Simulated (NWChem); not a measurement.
C3H7FSi; SMILES C/C=C/[SiH2]F

```xyz
12

C      0.2849    -2.9144    -0.0177
C     -0.0843    -1.4935    -0.3299
C      0.0315    -0.4461     0.5042
Si    -0.4946     1.2589     0.0081
F      0.7793     2.2544    -0.1189
H      0.6756    -3.0184     0.9995
H      1.0449    -3.2817    -0.7206
H     -0.5847    -3.5768    -0.1250
H     -0.4812    -1.3273    -1.3341
H      0.4333    -0.6292     1.5035
H     -1.4084     1.8644     1.0132
H     -1.1622     1.1789    -1.3187
```
Atoms are numbered in this order, from 1.

Program: NWChem. Pople sets run with spherical d functions. Geometry: optimised at B3LYP/6-31G* (spherical d). Ions are spin-unrestricted doublets at the neutral geometry; other ion states weren't tried.

For level Hartree-Fock/6-31G*:

| Property | Result |
|---|---|
| vertical ionisation energy, ΔSCF (eV) | 8.69 |
| −ε(HOMO) (eV) | 10.16 |

Q: How do the values read with level M06-2X/6-31G* instead?

A: The vertical ionisation energy, ΔSCF (eV) is 9.97. The −ε(HOMO) (eV) comes out as 8.89.
